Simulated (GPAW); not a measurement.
# What relaxation does to the transmission of 10 junctions

A junction put together from bond lengths is quick to compute. How far is its transmission from that of the relaxed structure, and is geometry or basis the larger error?

Set-up. Relaxation in the dzp basis, within the symmetry of the start (GPAW, PBE, forces under 0.05 eV/Å; an orbital basis tends to overbind), lead ends held. Transmission: GPAW 26.7.0 in a basis of numerical atomic orbitals with PAW setups; lead and junction are solved self-consistently in repeated cells 9 Å or more across, their Hamiltonian and overlap matrices go into Green's functions with semi-infinite leads (ASE), and T is the Landauer transmission at zero bias, at the junction cell's Fermi level, for one spin or as the mean of both where a run is spin-polarised.

Results:

```tsv
junction	largest move (Å)	T as built, dzp	T relaxed, dzp	T relaxed, sz
Na chain with a C atom on top of one atom	1.48	0.171	0.232	0.228
hydroquinonedithiol between two Au chains	1.12	0.494	0.102	0.342
Ti chain with a Zn atom bridging one bond	0.99	2.15	1.55	1.61
Sn chain with a Ti atom on top of one atom	0.99	2.19	1.25	1.26
Ti chain with CO on top of one atom	0.67	3.34	1.96	1.74
Nb chain with a Zn atom on top of one atom	0.58	4.66	3.88	4
Pt chain with a Sn atom on top of one atom	0.53	3.39	2.2	2.24
Al chain with one Ag atom in line	0.06	0.512	0.656	0.67
Au chain with two B atoms in line	0.05	0.26	0.261	0.216
Sn chain with one C atom in line	0.00	2.17	2.17	2.2
```

**Reading.** Relaxation raises T in 2 junctions, lowers it in 6 and leaves it within 5 % in 2. The largest change as a ratio is for hydroquinonedithiol between two Au chains, from 0.494 to 0.102. Moves over 0.6 Å, in 5 junctions, go beyond an adjustment of bond lengths: chain atoms buckled, a molecule turned or bonds were remade. In 8 of 10 cases the geometry matters more than the step from dzp to the minimal basis. The link between the largest move and the size of the change (r = 0.54) is weak or rests on one or two junctions.

Caveats: The cell length was held, so a junction may stay under tension or compression; the symmetry of the start was kept, and lower structures may exist. An evenly spaced straight chain is an idealisation of an electrode: free chains dimerise or zigzag, and their density of states has sharper edges than a bulk metal's. No run was spin-polarised, so magnetic states weren't tested. Spin-orbit coupling is left out, which matters for the heavier atoms here. Junctions whose dzp lead is shut at the Fermi level or whose end layer misses the lead by over 0.25 eV were left out, as were moves over 1.5 Å.

Wall times in the study that this comes from, which may hold more runs than are used here (GPAW, PBE, LCAO), on shared hosts:

| run | formula | atoms | k-mesh | basis | transverse mesh | hardware | runs | wall time |
| --- | --- | --- | --- | --- | --- | --- | --- | --- |
| relaxation | Na15C | 16 | 1×1×2 | dzp | – | 1 thread of Arm Neoverse N1 | 1 | 2.2 h |
| transmission | Na15C | 16 | 1×1×2 | dzp; sz(dzp) | 1×1 | 1 thread of Arm Neoverse N1 | 3 | 1.9 to 3.6 min each |
| relaxation | H2Au6C3SO; TiSn13; SnPt17 | 14 to 26 | 1×1×2 | dzp | – | 1 thread of Arm Neoverse V2 | 3 | 18 to 26 min each |
| transmission | H2Au6C3SO; TiSn13; SnPt17 | 14 to 26 | 1×1×2 | dzp; sz(dzp) | 1×1 | 1 thread of Arm Neoverse V2 | 9 | 31 s to 3.8 min each |
| relaxation | Ti16Zn | 17 | 1×1×2 | dzp | – | 1 thread of Intel Xeon Platinum 8375C at 2.90GHz (Ice Lake) | 1 | 86 min |
| transmission | Ti16Zn | 17 | 1×1×2 | dzp; sz(dzp) | 1×1 | 1 thread of Intel Xeon Platinum 8375C at 2.90GHz (Ice Lake) | 3 | 2.1 to 5.6 min each |
| relaxation | various | 13 to 19 | 1×1×2 to 1×1×3 | dzp | – | 1 thread of Arm Neoverse V1 | 5 | 48 s to 87 min each |
| transmission | various | 13 to 19 | 1×1×2 to 1×1×3 | dzp; sz(dzp) | 1×1 | 1 thread of Arm Neoverse V1 | 15 | 33 s to 7.3 min each |

[Logs are printed without paths, hosts, clocks, repeated set-up lines and the standing remarks that a program may print on its own settings, such as how far it seeks lower states.]
